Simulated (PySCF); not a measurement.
CH5F2GaO, neutral, multiplicity 1.

```xyz
10

Ga     0.1894     0.1350     0.0000
F     -0.6218     0.7765    -1.4545
F     -0.6218     0.7765     1.4545
C      2.0273    -0.5136     0.0000
H      2.2147    -1.1209    -0.8973
H      2.2147    -1.1209     0.8973
H      2.7213     0.3400     0.0000
O     -1.2981    -1.3800     0.0000
H     -1.8036    -1.0688    -0.7735
H     -1.8036    -1.0688     0.7735
```

Geometry: B3LYP-D3(BJ)/def2-SVP. The structure was generated by enumeration; whether it is a known compound was not checked.

Calculation: PBE/pcSseg-1 in PySCF. Non-relativistic, no solvent.

Computed absolute GIAO shielding of each atom: isotropic value and principal components (ppm):
| atom | σ(iso) | σ11 | σ22 | σ33 | span |
|---|---|---|---|---|---|
| Ga1 | 1480.9 | 1222.3 | 1423.6 | 1796.7 | 574.4 |
| F2 | 318.1 | 220.4 | 321.2 | 412.8 | 192.4 |
| F3 | 318.1 | 220.4 | 321.2 | 412.8 | 192.4 |
| C4 | 191.4 | 188.0 | 190.7 | 195.4 | 7.4 |
| H5 | 31.0 | 25.7 | 28.3 | 39.1 | 13.4 |
| H6 | 31.0 | 25.7 | 28.3 | 39.1 | 13.4 |
| H7 | 31.0 | 25.8 | 27.8 | 39.2 | 13.4 |
| O8 | 267.8 | 220.0 | 287.4 | 296.2 | 76.3 |
| H9 | 28.4 | 20.9 | 25.7 | 38.6 | 17.7 |
| H10 | 28.4 | 20.9 | 25.7 | 38.6 | 17.7 |
